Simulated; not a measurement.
# TiPbS3 (built on the sites of a database entry of ZrPbO3): from the cell to its phonons, part 2 of 3

Task: relax TiPbS3 (built on the sites of a database entry of ZrPbO3), then find its harmonic phonons.

DFT PBEsol, scalar-relativistic, plane waves, norm-conserving pseudopotentials.

So far. Step 4 (Tight relaxation): The largest force component left is 0.32 meV/Å and the pressure is 0.002 GPa, within the tolerances set. The cell now holds 21.97 Å³/atom. The relaxed cell has a, b, c = 4.686, 6.641, 7.060 Å (conventional setting).

The structure was built from a prototype and need not be the compound's stable phase.

## 5. Modes at Γ

The zone centre comes first: it holds the modes that light can see, as far as symmetry allows. No field response is asked.

The input, input.yaml:

```yaml
crystal:
  lattice:
    - [4.6856399981, 0.0, 0.0]
    - [0.0, 3.3204805526, 3.5297988225]
    - [0.0, -3.3204805526, 3.5297988225]
  atoms:
    - { symbol: Ti, position: [0.5, 0.4993326059, 0.4993326059] }
    - { symbol: Pb, position: [0.0, -0.0520667735, -0.0520667735] }
    - { symbol: S, position: [0.5, 0.5591020459, 0.0366171078] }
    - { symbol: S, position: [0.5, 0.0366171078, 0.5591020459] }
    - { symbol: S, position: [0.0, 0.5640150139, 0.5640150139] }
kpoints:
  mp_grid: { grid: [8, 6, 6] }
hamiltonian:
  xc: pbesol
  pseudopotentials: { kind: nc }
scf:
  occupations: { method: gaussian, width: 0.01 }
output:
  eigenvalues: true
phonons:
  method: dfpt
```

Launch:

```bash
dft run input.yaml --threads 8 --pin off --max-ram 14336MiB --backend cpu --events-out ev --progress --plain --runs-dir out
```

Numbers of over 12 decimals in the logs are rounded to 6 here.

What it wrote:

```text
zone centre: on kpoints.mp_grid the ground state, and the responses unless they are solved on pairs of k-points, stand on 100 of the mesh's 288 k-points, reduced under 2 symmetry operations, with k and −k counted as one. Each operation leaves every solved displacement unchanged or reverses it
[...]
Crystal: 5 atoms, lattice volume = 109.837 Å³
Basis set: ecut = 1142.878222 eV, 9633 PW (Γ), exchange–correlation on 108×108×108 points (8 copies of the dense FFT grid, shifted against one another)
Bands: 27, of which v1, the nominal top of the filled ones, is band 22 counted from 1 (21 counted from 0)
Symmetry: 4 space group operations
k-points: 100 of 288 (irreducible under 2 space group operations, time reversal used)
[...]
SCF iter   1: F=—  HF=-4419.316527 eV  |F-HF|=—  |Δ(HF+E_count)|=         —  Δρ=1.08e-1  dr2=3.02e1  ethr=3.10e-3  ⟨swp⟩=9.0  Hψ=14116  notcnv=0
[...]
SCF iter  16: F=-4416.070591 eV  HF=-4416.070591 eV  |F-HF|=1.82e-12  |Δ(HF+E_count)|=  1.82e-12  Δρ=4.26e-8  dr2=2.18e-12  ethr=1.00e-12  ⟨swp⟩=15.5  Hψ=17176  notcnv=0
SCF 1 converged in 16 iterations: F = -4416.070591 eV  dr2 = 2.18e-12
DFPT response loops at Γ: preconditioner auto → Resta (q_TF=auto, 2.342 Å⁻¹)  ε∞=17.5 (no band partly filled); β = 1.00, the filter's whole step (`scf.mixing.beta` (0.50) is not read by the response loops at its default; to damp them type it under 1.00, their step now; it binds the ground state too); Broyden in place of MSR1
SCF converged after 16 iterations
Free energy (F): -4416.070591 eV
[...]
Internal energy: -4416.070591 eV  (E = F + TS)
E sigma→0 (E₀):  -4416.070591 eV
Fermi energy:    8.234247 eV
[...]
--- Band table (eV; the first three rows and the last of 100) ---
  k-point 0: bands = [... 18 lower, 6.4883, 6.5741, 6.7594, 7.2046, 8.3322, 8.9298, 8.9585, 9.9226, ... 1 higher]
  k-point 1: bands = [... 18 lower, 6.2854, 6.5030, 6.7157, 7.0942, 8.4959, 8.9372, 9.1401, 9.9130, ... 1 higher]
  k-point 2: bands = [... 18 lower, 6.0214, 6.5393, 6.5900, 7.0950, 8.6360, 9.3195, 9.5492, 9.7504, ... 1 higher]
  k-point 99: bands = [... 18 lower, 4.7126, 7.8921, 8.0916, 8.1363, 9.2057, 9.2727, 9.4604, 12.3209, ... 1 higher]
--- Phonons (Γ-DFPT): 12 representative perturbations + reference, on 100 of 288 k-points (Σ response iterations 48) ---
  k mesh reduced under 2 symmetry operations, with k and −k counted as one. Each operation leaves every solved displacement unchanged or reverses it
  ASR residual: 6.613e-5 → 0.000e0 eV/Å²; symmetrization residual: 2.593e-5 eV/Å²
  ASR residual per site (eV/Å²): 6.61e-5 2.35e-5 2.76e-5 2.76e-5 5.74e-5
  Γ frequencies (cm⁻¹): -60.61 0.00 0.00 0.00 9.62 26.21 79.32 108.31 116.25 117.22 172.03 206.69 327.60 336.26 381.33
  non-analytic LO–TO correction: not included (Born effective charges unavailable; polar crystals: no LO–TO splitting at Γ)
```

It took 3.3 min on 8 threads of Arm Neoverse V2, shared host; peak memory 4.3 GiB.

Numbers from this step:

```
sum-rule residual before enforcement                    : 6.61e-5 eV/Å²
point group                                             : mm2
highest optical mode at the zone centre (no LO-TO term) : 381.3 cm⁻¹
lowest optical zone-centre mode                         : -60.61 cm⁻¹
```

Without the LO-TO term. Patterns of degenerate modes are one choice out of their space. Modes at Γ, with each element's share of the kinetic energy (negative means imaginary):

```
mode  frequency (cm⁻¹)  symmetry  Ti %  Pb %  S %
   1             -60.6        B2     3    20   77
   2               0.0  acoustic    14    59   27
   3               0.0  acoustic    14    59   27
   4               0.0  acoustic    14    59   27
   5               9.6        B1    22    41   37
   6              26.2        B2    13    11   76
   7              79.3        A1    35    31   33
   8             108.3        B2    50    10   40
   9             116.2        B1    50     0   50
  10             117.2        A2     0     0  100
  11             172.0        A1    16     1   82
  12             206.7        A1    14     8   78
  13             327.6        B2    21     0   79
  14             336.3        B1    14     0   86
  15             381.3        A1    21     0   79
```

Displacements in mode 1 (-60.6 cm⁻¹), the largest set to 1:
```
Ti1  0.00 -0.29  0.00
Pb2  0.00 -0.36  0.00
S3   0.00  1.00  0.57
S4   0.00  1.00 -0.57
S5   0.00  0.78  0.00
```

Displacements in mode 15 (381.3 cm⁻¹), the largest set to 1:
```
Ti1  0.00  0.00  0.73
Pb2  0.00  0.00 -0.02
S3   0.00  1.00 -0.67
S4   0.00 -1.00 -0.67
S5   0.00  0.00  0.36
```

Before it was imposed, the acoustic sum rule was missed by 6.6e-5 eV/Å². Small misses are needed for a sound result but don't prove that mesh and cutoff are converged. The lowest optical mode is imaginary, 60.6i cm⁻¹, so the energy falls along it.

## 6. Phonons on a q mesh

The mesh has a single point along some directions, so zone-edge points there are not solved. Linear response on a 2×1×1 q mesh gives force constants as far as a supercell of that size would.

input.yaml: that of step 5 with these lines changed.

```diff
@@ -22 +22,10 @@
   method: dfpt
+  qmesh: [2, 1, 1]
+  temperatures: { t_max: 1000, t_step: 50 }
+  qpath:
+    path:
+      - [[0.0, 0.0, 0.0], [0.0, 0.5, 0.5], [0.0, 0.52877104, 0.47122896]]
+      - [[0.0, 0.47122896, -0.47122896], [0.0, 0.0, 0.0], [0.5, 0.0, 0.0], [0.5, 0.47122896, -0.47122896]]
+      - [[0.5, 0.52877104, 0.47122896], [0.5, 0.5, 0.5], [0.0, 0.5, 0.5]]
+      - [[0.0, 0.0, 0.0], [0.0, 0.5, 0.0], [0.5, 0.5, 0.0], [0.5, 0.0, 0.0], [0.5, 0.5, 0.5]]
+    npoints: 10
```

What it wrote:

```text
Warning: phonons: the dynamical matrix that this run interpolates holds no multipole term above the dipole-dipole one, and a site of this crystal is no centre of inversion, so its interpolated transverse optical and acoustic branches and sound speeds can stay off near Gamma, and the density of states and the thermodynamics with them. What a run solves at a wave vector of phonons.qpoints, Gamma apart, where the deck admits one, is free of this, and under fd what a larger phonons.supercell samples
[...]
Crystal: 5 atoms, lattice volume = 109.837 Å³
Basis set: ecut = 1142.878222 eV, 9633 PW (Γ), exchange–correlation on 108×108×108 points (8 copies of the dense FFT grid, shifted against one another)
Bands: 27, of which v1, the nominal top of the filled ones, is band 22 counted from 1 (21 counted from 0)
Symmetry: 4 space group operations
k-points: 65 of 288 (time reversal used)
[...]
SCF iter   1: F=—  HF=-4419.316719 eV  |F-HF|=—  |Δ(HF+E_count)|=         —  Δρ=1.08e-1  dr2=3.02e1  ethr=3.10e-3  ⟨swp⟩=8.8  Hψ=9158  notcnv=0
[...]
SCF iter  16: F=-4416.070591 eV  HF=-4416.070591 eV  |F-HF|=9.09e-13  |Δ(HF+E_count)|=  2.73e-12  Δρ=4.67e-8  dr2=2.42e-12  ethr=1.00e-12  ⟨swp⟩=15.2  Hψ=11131  notcnv=0
SCF 1 converged in 16 iterations: F = -4416.070591 eV  dr2 = 2.42e-12
[...]
SCF iter  10: F=-4416.070591 eV  HF=-4416.070591 eV  |F-HF|=9.09e-13  |Δ(HF+E_count)|=  3.64e-12  Δρ=1.51e-8  dr2=8.84e-14  ethr=1.00e-12  ⟨swp⟩=3.0  Hψ=4265  notcnv=0
SCF 2 converged in 10 iterations: F = -4416.070591 eV  dr2 = 8.84e-14
k-points: 148 of 288 (irreducible under 1 space group operation, time reversal used)
[...]
SCF iter   3: F=-4416.070591 eV  HF=-4416.070591 eV  |F-HF|=2.36e-11  |Δ(HF+E_count)|=  5.46e-11  Δρ=4.28e-7  dr2=7.14e-11  ethr=1.00e-12  ⟨swp⟩=9.9  Hψ=19554  notcnv=0
SCF 3 converged in 3 iterations: F = -4416.070591 eV  dr2 = 7.14e-11
NSCF: frozen V_eff on 7 k-points
[...]
── the response to a field inside a basis, on 10×10×10 k-points: an SCF that follows is theirs, and a resumed run solves both again ──
Bands: 23, of which v1, the nominal top of the filled ones, is band 22 counted from 1 (21 counted from 0)
k-points: 150 of 1000 (time reversal used)
[...]
Eigensolver: Dense (150 Hₖ)
SCF iter   1: F=—  HF=-4416.053596 eV  |F-HF|=—  |Δ(HF+E_count)|=         —  Δρ=1.24e-4  dr2=2.34e-6  ethr=1.00e-1
[...]
SCF iter   4: F=-4416.053600 eV  HF=-4416.053600 eV  |F-HF|=1.55e-8  |Δ(HF+E_count)|=   9.50e-9  Δρ=4.17e-6  dr2=2.30e-8  ethr=2.55e-10
SCF 1 converged in 4 iterations: F = -4416.053600 eV  dr2 = 2.30e-8
[...]
DFPT response loops at q = (0, 0, 0) (fractional): preconditioner auto → Resta (q_TF=auto, 2.342 Å⁻¹)  ε∞=17.5 (no band partly filled); β = 1.00, the filter's whole step (`scf.mixing.beta` (0.50) is not read by the response loops at its default; to damp them type it under 1.00, their step now; it binds the ground state too); Broyden in place of MSR1
[...]
SCF converged after 16 iterations
Free energy (F): -4416.070591 eV
[...]
Internal energy: -4416.070591 eV  (E = F + TS)
E sigma→0 (E₀):  -4416.070591 eV
Fermi energy:    8.234247 eV
[...]
--- Band table (eV; the first three rows and the last of 65) ---
  k-point 0: bands = [... 18 lower, 6.4883, 6.5741, 6.7594, 7.2046, 8.3322, 8.9298, 8.9585, 9.9226, ... 1 higher]
  k-point 1: bands = [... 18 lower, 6.2854, 6.5030, 6.7157, 7.0942, 8.4959, 8.9372, 9.1401, 9.9130, ... 1 higher]
  k-point 2: bands = [... 18 lower, 6.0214, 6.5393, 6.5900, 7.0950, 8.6360, 9.3195, 9.5492, 9.7504, ... 1 higher]
  k-point 64: bands = [... 18 lower, 4.7126, 7.8921, 8.0916, 8.1363, 9.2057, 9.2727, 9.4604, 12.3209, ... 1 higher]
--- Phonons (Γ-DFPT): 12 representative perturbations + reference (Σ response iterations 29) ---
  ASR residual: 1.060e-4 → 0.000e0 eV/Å²; symmetrization residual: 1.348e-5 eV/Å²
  ASR residual per site (eV/Å²): 1.06e-4 2.19e-5 1.65e-5 1.65e-5 5.19e-5
[...]
Unit cell's response to a homogeneous field: 3 representative field directions (Σ response iterations 15)
  ε∞ (high-frequency dielectric tensor):
       15.558807    -0.000000     0.000000
       -0.000000    17.569151     0.000000
        0.000000     0.000000    11.972638
  ε⁰ (static dielectric tensor): not given — the deck does not say what the cell's rigid motions are, and on a molecule in a box or a wire the rigid rotations would enter the sum over the modes at Γ. For a crystal or a slab, whose only rigid motions are the translations, set phonons.rigid_motions: translations.
  Born effective charges Z* (e; rows j = field, columns β = displacement):
    site 0:
         7.47554   -0.00000    0.00000
        -0.00000    9.01722   -0.00000
         0.00000   -0.00000    5.50153
    site 1:
         4.19805   -0.00000   -0.00000
        -0.00000    4.21653    0.00000
         0.00000   -0.00000    2.77980
    site 2:
        -2.56219    0.00000   -0.00000
         0.00000   -5.66371    2.13309
        -0.00000    1.92566   -2.82148
    site 3:
        -2.56219    0.00000   -0.00000
         0.00000   -5.66371   -2.13309
        -0.00000   -1.92566   -2.82148
    site 4:
        -6.54921    0.00000    0.00000
         0.00000   -1.90633   -0.00000
         0.00000   -0.00000   -2.63838
  Z* charge neutrality: 1.242e-3 e pre-enforcement
  solved inside a basis spanned on the 8×6×6 k-mesh, on 10×10×10 k-points, its susceptibility summed on 12×12×12: ε∞ is read to err by 6.1e-2, Z* by 3.3e-2 e; Z* is corrected for what the basis lacks
  optical modes at Γ without the LO–TO term, one row a degenerate level:
      ω (cm⁻¹)  modes    IR ((D/Å)²/amu)
        -60.61      1            36.0899
          9.62      1             3.7563
         26.20      1             0.4481
         79.32      1             0.0075
        108.31      1             5.3173
        116.25      1            30.1542
        117.22      1             0.0000
        172.03      1             0.1605
        206.69      1            15.6126
        327.60      1            54.6445
        336.26      1            35.3003
        381.33      1            21.4712
  optical modes at Γ + LO–TO along q̂ = [1.0000, 0.0000, 0.0000]:
      ω (cm⁻¹)  modes    IR ((D/Å)²/amu)
        -60.61      1            36.0899
         26.20      1             0.4481
         33.90      1             0.1801
         79.32      1             0.0075
        108.31      1             5.3173
        117.22      1             0.0000
        172.03      1             0.1605
        197.57      1            11.6270
        206.69      1            15.6126
        327.60      1            54.6445
[...]
optical modes at Γ + LO–TO along q̂ = [0.0000, 1.0000, 0.0000]:
      ω (cm⁻¹)  modes    IR ((D/Å)²/amu)
[...]
optical modes at Γ + LO–TO along q̂ = [0.0000, 0.0000, 1.0000]:
      ω (cm⁻¹)  modes    IR ((D/Å)²/amu)
        -60.61      1            36.0899
          9.62      1             3.7563
         26.20      1             0.4481
         79.36      1             0.0019
        108.31      1             5.3173
        116.25      1            30.1542
        117.22      1             0.0000
        172.27      1             0.0152
        246.52      1             7.4416
        327.60      1            54.6445
        336.26      1            35.3003
        433.23      1            29.7929
--- Phonons (arbitrary-q DFPT): 2 irreducible q on the 2×1×1 mesh ---
  q = [0.0000, 0.0000, 0.0000] (star 1, of the zone-centre solve; hermiticity 2.60e-6, symmetrization 5.86e-15): -60.61 -0.00 -0.00 0.00 9.62 26.20 79.32 108.31 116.25 117.22 172.03 206.69 327.60 336.26 381.33
  q = [-0.5000, 0.0000, 0.0000] (star 1, 12 solved perturbations in 885 linear systems a pass and spin channel, the states on 100 of 288 k-point pairs; hermiticity 2.45e-7, symmetrization 1.33e-13, the responses' own estimated error 7.6e-5 eV/Å²): -25.69 42.93 45.76 54.73 70.93 76.25 98.57 132.01 164.73 177.07 221.56 274.37 327.42 373.39 384.97
  sum rule: each row above includes the acoustic sum rule's correction from the zone centre's row sums; it moved no ω² by more than (0.78 cm⁻¹)²
  mesh force constants: q→R imaginary residual 0.00e0; ASR residual 1.060e-4 → 0.000e0 eV/Å²; symmetrization residual 1.243e-14 eV/Å²
  interpolated dispersion: 115 rows × 15 modes
  density of states and harmonic sums: on the 14×13×13 q-mesh, interpolated from the force constants of a 2×1×1 supercell (with the dipole–dipole term)
  largest difference from the sums on the solved wave vectors: F 1.38e-1 eV, S 1.69e-4 and C_V 4.27e-5 eV/K
  zero-point energy: 0.138398 eV/cell   skipped modes (ω ≤ 0): 1124, of them read as no rigid motion or as one in doubt: 1121 (2.870e0 modes/cell left out, lowest -181.38 cm⁻¹)   left out of the sums: 1.91e-1 of the cell's modes: C_V's classical limit lies that fraction below 3 k_B per atom; for a crystal, a wire or a layer, F and S can be off by more, and a phonons.interpolated_qmesh denser along its periods is the remedy for the sampling
```

Elapsed: 8.3 min, on 8 threads; peak memory 8.3 GiB; 58 min of CPU time.

Numbers from this step:

```yaml
sum_rule_residual_before_enforcement: 1.06e-4 eV/Å²
lowest_mode_on_the_q_mesh_acoustic_modes_at_gamma_apart: -60.61 cm⁻¹
highest_frequency_at_a_solved_wavevector_no_lo_to_term_at_gamma: 385.0 cm⁻¹
```

(Continued in part 3 of 3.)

[Logs are printed without paths, hosts, clocks, repeated set-up lines and the standing remarks that a program may print on its own settings, such as how far it seeks lower states.]

[Hosts, paths, dates, database ids (printed as entryN), source tags and the programs' standing remarks are cut or masked in the printed files.]
